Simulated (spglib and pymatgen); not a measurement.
Data:

```
La(NiAs)2
1.0
    4.24853     0.00000     0.00000
    0.00000     4.24853     0.00000
    0.00000     0.00000     9.42247
La Ni As
2 4 4
Direct
  0.00000   0.50000   0.74734
  0.50000   0.00000   0.25266
  0.50000   0.00000   0.88544
  0.00000   0.50000   0.11456
  0.00000   0.00000   0.50000
  0.50000   0.50000   0.50000
  0.50000   0.00000   0.62793
  0.00000   0.50000   0.37207
  0.00000   0.00000   0.00000
  0.50000   0.50000   0.00000
```

Problem. Determine the space group and list the independent atoms.

Solution. Tetragonal, point group 4/mmm, Pearson symbol tP10; the primitive cell holds 10 atoms. Sites, in one of the equivalent choices of origin:

Space group P4/nmm, origin choice 1 (No. 129); a = b = 4.2485 Å, c = 9.4225 Å, α = β = γ = 90.00°

| atom | site | symmetry | x | y | z |
|---|---|---|---|---|---|
| La | 2c | 4mm | 0.5000 | 0.0000 | 0.2527 |
| Ni | 2c | 4mm | 0.0000 | 0.5000 | 0.1146 |
| Ni | 2b | -4m2 | 0.5000 | 0.5000 | 0.5000 |
| As | 2c | 4mm | 0.0000 | 0.5000 | 0.3721 |
| As | 2a | -4m2 | 0.0000 | 0.0000 | 0.0000 |

The structure is the DFT-relaxed one (GGA, GGA+U or r2SCAN) of Materials Project entry mp-20044. Analysis: spglib and pymatgen, 0.01 Å.
